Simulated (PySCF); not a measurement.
Gas-phase reaction: vinylsilane + 2 CCl3 + 2 (CH3)3SiH → 3 (CH3)2SiCl2 + C4H8 (cis-2-butene)

Energies from PySCF, thermal terms from the rigid-rotor harmonic-oscillator model, ideal gas at 1 bar. S°(298 K) at PBE0/def2-TZVP differs from the NASA 1993 table for C4H8 (cis-2-butene) (-6 J/mol/K); whether the harmonic model or the table's entry is off was not settled. † marks an energy on the PBE0/def2-TZVP geometry and frequencies; other levels use their own. CCSD(T) freezes the core. 6-31G* has spherical d functions here. Open shells (unrestricted): CCl3 (multiplicity 2); the rest are closed-shell singlets. B3LYP is the form with VWN-RPA correlation. CCSD(T) isn't extrapolated to the basis-set limit. The harmonic model lacks anharmonicity and excited electronic states, which grow with temperature; levels with a mode under 35 cm⁻¹ are left out. Internal rotation in vinylsilane, (CH3)3SiH, (CH3)2SiCl2, C4H8 (cis-2-butene) is treated as a harmonic vibration of one conformer, which makes the entropy rough.

ΔH° and ΔS° at 298 K: B3LYP/6-31G* -1266 kJ, -180 J/K; B3LYP/def2-TZVP† -1262 kJ, -178 J/K; CCSD(T)/def2-SVP† -1297 kJ, -178 J/K; HF/def2-TZVP† -1271 kJ, -178 J/K; M06-2X/def2-TZVP† -1344 kJ, -178 J/K.

Task: With the heat capacities included, give log10 K (1 bar) at 500, 600, 1400, 1600, 1800 K from B3LYP/6-31G*, B3LYP/def2-TZVP†, CCSD(T)/def2-SVP†, HF/def2-TZVP†, M06-2X/def2-TZVP†.

Result: 
```tsv
T (K)	B3LYP/6-31G*	B3LYP/def2-TZVP†	CCSD(T)/def2-SVP†	HF/def2-TZVP†	M06-2X/def2-TZVP†
500	122.8	122.5	126.2	123.4	131.1
600	100.7	100.5	103.6	101.3	107.7
1400	37.6	37.6	38.9	37.9	40.7
1600	31.6	31.7	32.9	32.0	34.4
1800	27.0	27.1	28.1	27.4	29.5
```
